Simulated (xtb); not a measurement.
xtb input (GFN2-xTB):

```bash
xtb mol.xyz --gfn 2 --sp --chrg 1 --uhf 0
```
mol.xyz:
```
4

F      1.52215281    -0.02449207     0.02666782
Si     0.00000000     0.00000000     0.00000000
F     -0.73994970     1.33066329    -0.00835788
F     -0.78220311    -1.30617122    -0.01830993
```

End of the output:

```
         :::::::::::::::::::::::::::::::::::::::::::::::::::::
         ::                     SUMMARY                     ::
         :::::::::::::::::::::::::::::::::::::::::::::::::::::
         :: total energy             -15.546722247344 Eh    ::
         :: gradient norm              0.017900487522 Eh/a0 ::
         :: HOMO-LUMO gap              7.410784555274 eV    ::
         ::.................................................::
         :: SCC energy               -15.621315139757 Eh    ::
         :: -> isotropic ES            0.185969905179 Eh    ::
         :: -> anisotropic ES          0.003218786194 Eh    ::
         :: -> anisotropic XC         -0.014911779294 Eh    ::
         :: -> dispersion             -0.001214255244 Eh    ::
         :: repulsion energy           0.074592892414 Eh    ::
         :: add. restraining           0.000000000000 Eh    ::
         :: total charge               1.000000000000 e     ::
         :::::::::::::::::::::::::::::::::::::::::::::::::::::

           -------------------------------------------------
          |                Property Printout                |
           -------------------------------------------------

    * Orbital Energies and Occupations

         #    Occupation            Energy/Eh            Energy/eV
      -------------------------------------------------------------
         1        2.0000           -1.2788455             -34.7992
         2        2.0000           -1.1589942             -31.5378
         3        2.0000           -1.1589942             -31.5378
         4        2.0000           -0.9561952             -26.0194
         5        2.0000           -0.8872064             -24.1421
         6        2.0000           -0.8872064             -24.1421
         7        2.0000           -0.8745597             -23.7980
         8        2.0000           -0.8551881             -23.2709
         9        2.0000           -0.8551881             -23.2709
        10        2.0000           -0.8525917             -23.2002
        11        2.0000           -0.8525917             -23.2002
        12        2.0000           -0.8456624             -23.0116 (HOMO)
        13                         -0.5733210             -15.6009 (LUMO)
        14                         -0.5274899             -14.3537
Note: The following floating-point exceptions are signalling: IEEE_DENORMAL
normal termination of xtb
        15                         -0.3978600             -10.8263
        16                         -0.3978600             -10.8263
        17                         -0.3392169              -9.2306
        18                         -0.3392169              -9.2306
        19                          0.3772837              10.2664
        20                          0.8388396              22.8260
        21                          0.8388397              22.8260
      -------------------------------------------------------------
                  HL-Gap            0.2723413 Eh            7.4108 eV
             Fermi-level           -0.7094917 Eh          -19.3063 eV

     #   Z          covCN         q      C6AA      α(0)
     1   9 F        0.706     0.063     8.855     3.514
     2  14 Si       2.117     0.811   165.778    27.442
     3   9 F        0.706     0.063     8.855     3.514
     4   9 F        0.706     0.063     8.855     3.514

 Mol. C6AA /au·bohr⁶  :        441.900134
 Mol. C8AA /au·bohr⁸  :      20093.155109
 Mol. α(0) /au        :         37.982956

Wiberg/Mayer (AO) data.
largest (>0.10) Wiberg bond orders for each atom

 ---------------------------------------------------------------------------
     #   Z sym  total        # sym  WBO       # sym  WBO       # sym  WBO
 ---------------------------------------------------------------------------
     1   9 F    1.644 --     2 Si   1.489
     2  14 Si   4.466 --     3 F    1.489     1 F    1.489     4 F    1.489
     3   9 F    1.644 --     2 Si   1.489
     4   9 F    1.644 --     2 Si   1.489
 ---------------------------------------------------------------------------

Topologies differ in total number of bonds
Writing topology from bond orders to xtbtopo.mol

molecular dipole:
                 x           y           z       tot (Debye)
 q only:       -0.000       0.000       0.000
   full:       -0.000       0.000      -0.000       0.000
molecular quadrupole (traceless):
                xx          xy          yy          xz          yz          zz
 q only:        0.391      -0.000       0.391       0.021       0.004      -0.782
  q+dip:       -0.096       0.000      -0.096      -0.005      -0.001       0.192
   full:       -1.667       0.000      -1.669      -0.088      -0.017       3.336

           -------------------------------------------------
          | TOTAL ENERGY              -15.546722247344 Eh   |
          | GRADIENT NORM               0.017900487522 Eh/α |
          | HOMO-LUMO GAP               7.410784555274 eV   |
           -------------------------------------------------

------------------------------------------------------------------------
------------------------------------------------------------------------
 total:
 SCF:
```
